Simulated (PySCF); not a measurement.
Vertical excitations of a molecule C₄H₉FO from TDDFT-B3LYP/def2-SVPD in PySCF, as energy in eV (oscillator strength): 6.79 (0.005), 7.81 (0.002), 8.06 (0.010), 8.08 (0.022), 8.23 (0.051), 8.52 (0.003), 8.72 (0.009), 8.88 (0.003), 8.97 (0.003), 9.09 (0.036). Lowest triplet (TDA): 6.50 eV. Geometry: ωB97X-D3(BJ)/def2-SVP. Other conformers were not sampled.

Problem. Which structure fits?
(A) COC[C@H](C)F
(B) CC[C@@H](F)CO
(C) CC(C)(F)CO
(D) C[C@H](F)CCO

Solution. B, CC[C@@H](F)CO
